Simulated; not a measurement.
Species: Br$_{3}$Si, SMILES `Br[Si](Br)Br` (charge 0, multiplicity 2).

Give a relaxed geometry from the program with B3LYP-D3(BJ)/def2-TZVP.

the end point of this relaxation (outside a Z-matrix the atoms follow the SMILES, hydrogens last).
Cartesian coordinates (Å) in one orientation:
```xyz
4

Br     2.086    -0.337    -0.179
Si    -0.001     0.000     0.547
Br    -0.750     1.975    -0.183
Br    -1.335    -1.637    -0.186
```
